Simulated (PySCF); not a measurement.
Gas-phase reaction: CH₂FCF₃ + 2 C₄H₁₀ (isobutane) → 4 CH₂F + 2 C₃H₇ (i-propyl)

Method: PySCF energies plus ideal-gas RRHO corrections (1 bar). † marks an energy on the PBE0/def2-TZVP geometry and frequencies. CCSD(T) freezes the core. Open shells (unrestricted): CH₂F (multiplicity 2), C₃H₇ (i-propyl) (multiplicity 2); the rest are closed-shell singlets. B3LYP is the form with VWN-RPA correlation. CH₂F: computed as isolated molecules; such fragments, hydroxides, amides, oligomers or adducts are transient or little studied in the gas. CCSD(T) isn't extrapolated to the basis-set limit. The harmonic model lacks anharmonicity and excited electronic states, which grow with temperature; levels with a mode under 35 cm⁻¹ are left out. Internal rotation in CH₂FCF₃, C₄H₁₀ (isobutane), C₃H₇ (i-propyl) is treated as a harmonic vibration of one conformer, which makes the entropy rough.

| level | ΔE electronic, kJ | ΔH°(298 K), kJ | ΔS°(298 K), J/K | ΔG°(1200 K), kJ |
|---|---|---|---|---|
| B3LYP/def2-TZVP† | 1170 | 1103 | 630 | 340 |
| CCSD(T)/def2-SVP† | 1306 | 1240 | 630 | 476 |
| PBE0/def2-SVP† | 1280 | 1214 | 630 | 451 |
| LDA/def2-TZVP† | 1458 | 1392 | 630 | 629 |
| ωB97M-V/def2-TZVP† | 1299 | 1233 | 630 | 469 |
| ωB97X-V/def2-TZVP† | 1291 | 1225 | 630 | 462 |
ΔH° is lowest at B3LYP/def2-TZVP† and highest at LDA/def2-TZVP†. No reference value is set beside these.
